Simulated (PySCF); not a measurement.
Gas-phase reaction: 4 CH2Cl → 2 CHCl2 + C2H6

Method: PySCF energies plus ideal-gas RRHO corrections (1 bar). † marks an energy on the PBE0/def2-TZVP geometry and frequencies; other levels use their own. MP2 and CCSD(T) freeze the core. 6-31G* has spherical d functions here. Open shells (unrestricted): CH2Cl (multiplicity 2), CHCl2 (multiplicity 2); the rest are closed-shell singlets. CH2Cl, CHCl2: computed as isolated molecules; such fragments, hydroxides, amides, oligomers or adducts are transient or little studied in the gas. MP2 isn't extrapolated to the basis-set limit; its ΔH°(298 K) is -387.8 kJ in def2-SVP and -380.8 kJ in def2-TZVPP. CCSD(T) isn't extrapolated to the basis-set limit; its ΔH°(298 K) is -368.3 kJ in def2-SVP and -356.6 kJ in def2-TZVPP. The harmonic model lacks anharmonicity and excited electronic states, which grow with temperature; levels with a mode under 35 cm⁻¹ are left out. Internal rotation in C2H6 is treated as a harmonic vibration of one conformer, which makes the entropy rough. Warning, point group unlike the PBE0 one: CH2Cl (HF/6-31G*).

ΔH° and ΔS° at 298 K: CCSD(T)/def2-SVP† -368 kJ, -194 J/K; HF/6-31G* -233 kJ, -204 J/K; HF/def2-TZVP† -229 kJ, -194 J/K; M06-2X/def2-TZVP† -369 kJ, -194 J/K; MP2/def2-SVP† -388 kJ, -194 J/K; MP2/def2-TZVPP† -381 kJ, -194 J/K.

Problem. With the heat capacities included, give log10 K (1 bar) at 800, 1000, 1600, 2000, 2500 K from CCSD(T)/def2-SVP†, HF/6-31G*, HF/def2-TZVP†, M06-2X/def2-TZVP†, MP2/def2-SVP†, MP2/def2-TZVPP†.

Solution. 
```
T (K)  CCSD(T)/def2-SVP†  HF/6-31G*  HF/def2-TZVP†  M06-2X/def2-TZVP†  MP2/def2-SVP†  MP2/def2-TZVPP†
-----  -----------------  ---------  -------------  -----------------  -------------  ---------------
800                 13.6        4.3            4.5               13.6           14.9             14.4
1000                 8.7        1.1            1.4                8.7            9.7              9.4
1600                 1.4       -3.5           -3.1                1.5            2.1              1.9
2000                -0.9       -5.0           -4.6               -0.9           -0.4             -0.6
2500                -2.8       -6.2           -5.7               -2.8           -2.4             -2.5
```
